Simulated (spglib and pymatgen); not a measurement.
# YCrO$_{4}$: a form to analyse

Consider the following.

```cif
data_Cr2O8Y2
_chemical_formula_sum 'Y2 Cr2 O8'
_space_group_name_H-M_alt 'P 1'
_space_group_IT_number 1
_cell_length_a 5.92120
_cell_length_b 5.92120
_cell_length_c 5.92120
_cell_angle_alpha 106.176
_cell_angle_beta 106.176
_cell_angle_gamma 116.284
loop_
_space_group_symop_operation_xyz
  'x, y, z'
loop_
_atom_site_label
_atom_site_type_symbol
_atom_site_fract_x
_atom_site_fract_y
_atom_site_fract_z
_atom_site_occupancy
Y1 Y 0.50000 0.50000 0.00000 1
Y2 Y 0.25000 0.75000 0.50000 1
Cr1 Cr 0.75000 0.25000 0.50000 1
Cr2 Cr 0.00000 0.00000 0.00000 1
O1 O 0.01027 0.82660 0.18367 1
O2 O 0.57660 0.89293 0.31633 1
O3 O 0.64293 0.82660 0.81633 1
O4 O 0.57660 0.26027 0.68367 1
O5 O 0.73973 0.42340 0.31633 1
O6 O 0.17340 0.98973 0.81633 1
O7 O 0.10707 0.42340 0.68367 1
O8 O 0.17340 0.35707 0.18367 1
```

Problem. What is the symmetry of this crystal? Give space group, standard cell and sites.

Solution. Tetragonal, point group 4/mmm, Pearson symbol tI24; the primitive cell holds 12 atoms. Sites, in one of the equivalent choices of origin:

Space group I4₁/amd, origin choice 1 (No. 141); a = b = 7.112 Å, c = 6.251 Å, α = β = γ = 90.00°

```json
[
 {"atom": "Y", "site": "4b", "symmetry": "-4m2", "x": "0.0000", "y": "0.0000", "z": "0.5000"},
 {"atom": "Cr", "site": "4a", "symmetry": "-4m2", "x": "0.0000", "y": "0.0000", "z": "0.0000"},
 {"atom": "O", "site": "16h", "symmetry": ".m.", "x": "0.1837", "y": "0.0000", "z": "0.1734"}
]
```

The structure is the DFT-relaxed one (GGA, GGA+U or r2SCAN) of Materials Project entry mp-18825. Analysis: spglib and pymatgen, 0.01 Å.
